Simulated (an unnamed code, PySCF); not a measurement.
Molecule: NaH, net charge -1, doublet state. 
Structure (B3LYP-D3(BJ)/def2-TZVP (unnamed code) minimum search):
```
Na
H 1 2.0327
```
Charge -1, spin multiplicity 2.

Total electronic energies in hartree. Correlated levels leave the core frozen unless marked. Open shells are spin-unrestricted. No spin-orbit coupling. Non-relativistic. CBS marks a two-point X^-3 extrapolation of the correlation energy; Hartree-Fock from the larger set.

| level | program | energy (Eh) |
|---|---|---|
| HF/def2-TZVPP | unnamed code | -162.39273 |
| HF-D3(BJ)/def2-TZVPD | PySCF + dftd3 | -162.39741 |
| BP86/def2-TZVPD | PySCF | [?] |
| M06-L-D4/def2-TZVPD | PySCF + dftd4 | [?] |
| B3LYP-D3(BJ)/def2-TZVPD | unnamed code + dftd3 | -162.88042 |
| B3LYP-D4/def2-TZVPD | unnamed code + dftd4 | -162.88574 |
| PBE0/def2-TZVP | unnamed code | -162.75420 |
| LC-wPBE-D3(BJ)/def2-TZVPD | unnamed code + dftd3 | -162.79597 |
| LC-wPBE/def2-TZVPD | unnamed code | -162.79570 |
| MP2/STO-3G | unnamed code | -159.87294 |
| MP2/def2-SVP | unnamed code | -162.34337 |
| CCSD/def2-QZVPP | unnamed code | -162.44099 |
| CCSD(T)/def2-TZVPP | unnamed code | -162.42910 |
| CCSDT/def2-SVP | unnamed code | -162.35194 |
| CCSD(T)/CBS(def2-TZVPPD,def2-QZVPPD) | unnamed code | -162.4423 |

### Question
What belongs in the gaps?

### Answer

- BP86/def2-TZVPD, energy (Eh): -162.87359
- M06-L-D4/def2-TZVPD, energy (Eh): -162.84162
